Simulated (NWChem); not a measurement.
Isomers of C$_{2}$H$_{4}$BFO$_{2}$, each optimised at B3LYP/6-31G* with NWChem, gas phase unless a solvent is named. Flexible species stand in one conformer each, which need not be the lowest. Pople sets run with spherical d functions. Relative energies count from the lowest isomer at each level and are electronic, without zero-point energy, on those geometries.

A: CC(=O)B(O)F
B: CC(=O)OBF
C: O=CB(F)CO

```json
[
 {"quantity": "relative energy, PBE/def2-TZVP (kcal/mol)", "A": "0.0", "B": "1.6", "C": "58.7"},
 {"quantity": "relative energy, r2SCAN/def2-TZVP (kcal/mol)", "A": "0.0", "B": "0.3", "C": "60.9"},
 {"quantity": "relative energy, LDA (Slater exchange, VWN5)/def2-TZVP (kcal/mol)", "A": "0.0", "B": "1.7", "C": "62.6"},
 {"quantity": "orbital gap (eV), B3LYP/6-31G*", "A": "5.12", "B": "7.09", "C": "4.32"}
]
```
